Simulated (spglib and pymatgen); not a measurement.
## Ta3Os2 structure problem

This cell was written in a non-standard basis with a shifted origin.

```yaml
crystal:
  lattice:
    - [0.00000, 0.00000, -5.06309]
    - [6.98176, 6.98600, -5.06309]
    - [6.98176, -6.98600, 0.00000]
  atoms:
    - { symbol: Os, position: [0.59167, 0.13807, 0.36184] }
    - { symbol: Os, position: [0.10647, 0.62327, 0.23104] }
    - { symbol: Os, position: [0.78367, 0.94607, 0.55384] }
    - { symbol: Os, position: [0.28137, 0.69917, 0.47794] }
    - { symbol: Os, position: [0.87017, 0.88067, 0.29644] }
    - { symbol: Os, position: [0.91797, 0.31097, 0.05574] }
    - { symbol: Os, position: [0.91837, 0.06217, 0.11494] }
    - { symbol: Os, position: [0.10757, 0.12137, 0.86614] }
    - { symbol: Os, position: [0.58897, 0.63997, 0.72674] }
    - { symbol: Os, position: [0.84777, 0.38067, 0.79644] }
    - { symbol: Os, position: [0.91447, 0.81527, 0.03904] }
    - { symbol: Os, position: [0.77857, 0.45037, 0.53714] }
    - { symbol: Ta, position: [0.31017, 0.41877, 0.42594] }
    - { symbol: Ta, position: [0.28087, 0.19947, 0.61524] }
    - { symbol: Ta, position: [0.71877, 0.01017, 0.83454] }
    - { symbol: Ta, position: [0.44907, 0.27797, 0.89914] }
    - { symbol: Ta, position: [0.41777, 0.06197, 0.11514] }
    - { symbol: Ta, position: [0.25327, 0.98177, 0.39754] }
    - { symbol: Ta, position: [0.97777, 0.75117, 0.75834] }
    - { symbol: Ta, position: [0.45547, 0.77957, 0.19534] }
    - { symbol: Ta, position: [0.41737, 0.56237, 0.97814] }
    - { symbol: Ta, position: [0.91847, 0.56187, 0.97764] }
    - { symbol: Ta, position: [0.24367, 0.48337, 0.69374] }
    - { symbol: Ta, position: [0.78037, 0.69937, 0.47774] }
    - { symbol: Ta, position: [0.38637, 0.34257, 0.16694] }
    - { symbol: Ta, position: [0.38127, 0.84607, 0.92664] }
    - { symbol: Ta, position: [0.31207, 0.91527, 0.66624] }
    - { symbol: Ta, position: [0.97687, 0.25047, 0.33104] }
    - { symbol: Ta, position: [0.78077, 0.19897, 0.61474] }
    - { symbol: Ta, position: [0.71647, 0.51087, 0.26184] }
```

Find the space group, the conventional cell and the occupied Wyckoff positions.

Orthorhombic, point group mm2, Pearson symbol oS60; the primitive cell holds 30 atoms. Sites, in one of the equivalent choices of origin:

Space group Cmm2 (No. 35); a = 13.964 Å, b = 13.972 Å, c = 5.063 Å, α = β = γ = 90.00°

| atom | site | symmetry | x | y | z |
|---|---|---|---|---|---|
| Ta | 4e | m.. | 0.0000 | 0.1027 | 0.4969 |
| Ta | 4d | .m. | 0.3989 | 0.0000 | 0.0049 |
| Ta | 8f | 1 | 0.1662 | 0.2043 | 0.4988 |
| Ta | 8f | 1 | 0.2978 | 0.1676 | 0.9972 |
| Ta | 4d | .m. | 0.1812 | 0.0000 | 0.2502 |
| Ta | 4e | m.. | 0.0000 | 0.3187 | 0.2496 |
| Ta | 4d | .m. | 0.1817 | 0.0000 | 0.7496 |
| Os | 2b | mm2 | 0.0000 | 0.5000 | 0.5207 |
| Os | 2a | mm2 | 0.0000 | 0.0000 | 0.9983 |
| Os | 8f | 1 | 0.3386 | 0.0960 | 0.4996 |
| Os | 8f | 1 | 0.0948 | 0.1645 | 0.9988 |
| Os | 4e | m.. | 0.0000 | 0.3185 | 0.7504 |

Structure: Materials Project mp-1218177, relaxed with DFT. Analysis: spglib and pymatgen, 0.01 Å.
